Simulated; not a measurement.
A self-consistent single point of AuZn (P4mm, 2 atoms in the cell) with the unnamed code.

Method: PBE (plane waves, PAW; the unnamed code).

The change in words: lattice scaled by 0.98; basis.ecutrho_ratio: default → 12. Reference geometry:
```
CELL_PARAMETERS angstrom
      3.14055     0.00000     0.00000
      0.00000     3.14055     0.00000
      0.00000     0.00000     3.14055
ATOMIC_POSITIONS crystal
  Zn 0.50000 0.50000 0.51592
  Au 0.00000 0.00000 0.00000
```

Reference input (self-consistent single point, DFT, PBE, plane waves, default PAW files): basis.ecutwfc = 420 eV; kpoints.mp_grid.grid = 11 11 11; hamiltonian.xc = pbe; hamiltonian.pseudopotentials = {kind: paw} (the program's default PAW files); scf.occupations.method = fermi_dirac; scf.occupations.width = 0.1 eV. This run's input differs from it in these lines:

Input for the unnamed code:
```diff
@@ -2,5 +2,5 @@
   lattice:
-    - [3.140550, 0.000000, 0.000000]
-    - [0.000000, 3.140550, 0.000000]
-    - [0.000000, 0.000000, 3.140550]
+    - [3.077739, 0.000000, 0.000000]
+    - [0.000000, 3.077739, 0.000000]
+    - [0.000000, 0.000000, 3.077739]
   atoms:
@@ -10,2 +10,3 @@
   ecutwfc: 420.0
+  ecutrho_ratio: 12
 kpoints:
```

Output (repeated stretches shortened):

```
SCF iter   1: F=—  HF=-16468.640144 eV  |F-HF|=—  |Δ(HF+E_count)|=         —  Δρ=1.99e-3  dr2=1.10e-3  ethr=1.77e-3  ⟨swp⟩=5.0  Hψ=10562  notcnv=0
all-band conjugate gradients solve this SCF's bands
preconditioner: auto → none
SCF iter   2: F=—  HF=-16468.641054 eV  |F-HF|=—  |Δ(HF+E_count)|=   9.10e-4  Δρ=9.46e-4  dr2=1.92e-4  ethr=3.56e-6  ⟨swp⟩=2.1  Hψ=5070  notcnv=0
SCF iter   3: F=—  HF=-16468.641099 eV  |F-HF|=—  |Δ(HF+E_count)|=   4.55e-5  Δρ=3.86e-4  dr2=2.25e-5  ethr=6.20e-7  ⟨swp⟩=2.1  Hψ=3412  notcnv=0
SCF iter   4: F=—  HF=-16468.641092 eV  |F-HF|=—  |Δ(HF+E_count)|=   6.75e-6  Δρ=2.17e-4  dr2=9.13e-6  ethr=7.27e-8  ⟨swp⟩=2.0  Hψ=3954  notcnv=0
SCF iter   5: F=—  HF=-16468.641091 eV  |F-HF|=—  |Δ(HF+E_count)|=   1.81e-6  Δρ=6.71e-5  dr2=5.68e-7  ethr=2.95e-8  ⟨swp⟩=2.1  Hψ=3732  notcnv=0
SCF iter   6: F=-16468.641091 eV  HF=-16468.641091 eV  |F-HF|=1.31e-8  |Δ(HF+E_count)|=   1.16e-8  Δρ=1.53e-5  dr2=2.21e-8  ethr=3.23e-10  ⟨swp⟩=5.7  Hψ=11175  notcnv=0
SCF 1 converged in 6 iterations: F = -16468.641091 eV  dr2 = 2.21e-8
Free energy (F): -16468.641091 eV
Internal energy: -16468.626291 eV  (E = F + TS)
E sigma→0 (E₀):  -16468.633691 eV
Entropy (-TS):   -0.014800 eV (-7.400 meV/atom)
Fermi energy:    18.588839 eV
--- Forces (eV/Å), atoms counted from 1 ---
  atom   1  Zn     0.00000000     0.00000000    -0.26579342
  atom   2  Au     0.00000000     0.00000000     0.26574673
--- Stress (GPa, compression-positive) ---
       16.354236       0.000000       0.000000
        0.000000      16.354236       0.000000
        0.000000       0.000000      16.186011
  P = ⅓ Tr σ = 16.2982 GPa (162.982 kbar)
  The stress holds the Pulay correction. Without it, at fixed plane waves, as pw.x and ABINIT print it: P = 16.1741 GPa
```

The run converged in 6 iterations. Against the reference run the free energy rises by 61.1 meV/atom, the pressure goes from 5.82 to 16.30 GPa and the largest force goes from 0.194 to 0.266 eV/Å.

The starting cell has typed, rounded lattice constants, without a prior relaxation at this level. Its lattice was rescaled by up to half a per cent. One atom was moved a little off its site on purpose. For this run, on top of that: lattice scaled by 0.98. The unnamed code's pressure includes its estimate of the finite-basis (Pulay) stress.
